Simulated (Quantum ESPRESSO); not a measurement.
Cs2TlInF6, space group Fm-3m (No. 225):

```yaml
crystal:
  lattice:
    - [0.00000, 4.82113, 4.82113]
    - [4.82113, 0.00000, 4.82113]
    - [4.82113, 4.82113, 0.00000]
  atoms:
    - { symbol: Cs, position: [0.75000, 0.75000, 0.75000] }
    - { symbol: Cs, position: [0.25000, 0.25000, 0.25000] }
    - { symbol: Tl, position: [0.00000, 0.00000, 0.00000] }
    - { symbol: In, position: [0.50000, 0.50000, 0.50000] }
    - { symbol: F, position: [0.71966, 0.28034, 0.28034] }
    - { symbol: F, position: [0.28034, 0.71966, 0.71966] }
    - { symbol: F, position: [0.28034, 0.71966, 0.28034] }
    - { symbol: F, position: [0.71966, 0.28034, 0.71966] }
    - { symbol: F, position: [0.28034, 0.28034, 0.71966] }
    - { symbol: F, position: [0.71966, 0.71966, 0.28034] }
```
The geometry is a computed Materials Project entry, not a measured one. It is Cs2TlInF6 in Fm-3m; whether this form has been observed was not checked. Stability against distortions was not tested.

```
site  Wyckoff letter  site symmetry
----  --------------  -------------
Cs                 c           -43m
Tl                 a           m-3m
In                 b           m-3m
F                  e            4mm
```

Cores are frozen. Against all-electron runs on small test molecules, this scheme's |Vzz| missed by −6 to +4 % (−29 % in KF) on F.

**Question.** Where does symmetry force the field gradient to vanish or to be axial, and what does the PAW reconstruction of the field gradient on a scalar-relativistic PBE ground state (a modified build of Quantum ESPRESSO, JTH datasets) give?

**Answer.** 
```csv
site,by symmetry,Vzz (a.u.),η_Q
Cs,vanishes (cubic site),0,–
Tl,vanishes (cubic site),0,–
In,vanishes (cubic site),0,–
F,"axial, η = 0 (an axis of order 3 or more)",0.876,0.00
```
